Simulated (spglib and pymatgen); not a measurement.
A powder of ErBi2IO4 is tetragonal.

Simulated powder pattern, Ag Kα, λ = 0.560885 Å (kinematic, ideal powder, no thermal factors, no anomalous dispersion; the 18 strongest lines at most, above 1 %, up to 2θ = 30°):

| 2θ (°) | I/Imax (%) |
|---|---|
| 3.31 | 3.5 |
| 6.62 | 2.4 |
| 8.18 | 2.5 |
| 10.53 | 100 |
| 11.57 | 32 |
| 13.27 | 12 |
| 16.40 | 19 |
| 17.64 | 31 |
| 19.52 | 40 |
| 21.15 | 14 |
| 21.60 | 15 |
| 23.27 | 7.0 |
| 25.60 | 9.1 |
| 26.06 | 7.6 |
| 26.88 | 6.9 |
| 27.24 | 15 |
| 29.21 | 5.3 |
| 29.35 | 13 |

Q: Assign Miller indices and find the cell.

A: Centring P, a = b = 3.934 Å, c = 9.709 Å, α = β = γ = 90.00°. Lines: 3.31° (001), 6.62° (002), 8.18° (100), 10.53° (102), 11.57° (110), 13.27° (004), 16.40° (200), 17.64° (114), 19.52° (212), 21.15° (204), 21.60° (106), 23.27° (220), 25.60° (302), 26.06° (310), 26.88° (224), 27.24° (216), 29.21° (118), 29.35° (314). The structure behind the pattern has space group P4/mmm (No. 123); the lines alone need not fix it.

The structure is the DFT-relaxed one (GGA, GGA+U or r2SCAN) of Materials Project entry mp-551250. (spglib and pymatgen; tolerance 0.01 Å.)
